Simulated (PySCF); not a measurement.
Gas-phase reaction: 2 COS + 3 O₂ ⇌ 2 SO₃ + 2 CO

Computed with PySCF (xtb for GFN2) and rigid-rotor harmonic-oscillator thermochemistry at 1 bar. The comparison is the NASA 1993 polynomial table, which mixes measured and estimated data. † marks an energy on the PBE0/def2-TZVP geometry and frequencies; other levels use their own. Open shells (unrestricted): O₂ (multiplicity 3); the rest are closed-shell singlets. GFN2 has no spin-polarisation term.

GFN2-xTB gives ΔH°(298 K) = -1113.3 kJ.

Q: What does LDA/def2-TZVP† give, and where does the table lie?

A: LDA/def2-TZVP†: -671.8 kJ. Table: -735.8 kJ.
